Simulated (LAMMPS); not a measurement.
Size series of Ni (fcc), shape decahedron, heated in steps.

All values are model results, not measurements: classical MD, pair style adp, file Ni.adp, run in LAMMPS.

```
atoms  melting temperature (K)
-----  -----------------------
100                       1060
383                       1370
695                       1480
```

Task: Fit a straight line, y = a + b x^(-1/3), to these rows (x is the first column, y the second) and predict the run at x = 247.

Result: Least squares gives a = 1935.5 and b = -4070. At x = 247 the fit predicts 1290 K. The run itself gave about 1270 K (steps of 52 K), so the fit is 1.3 % high.
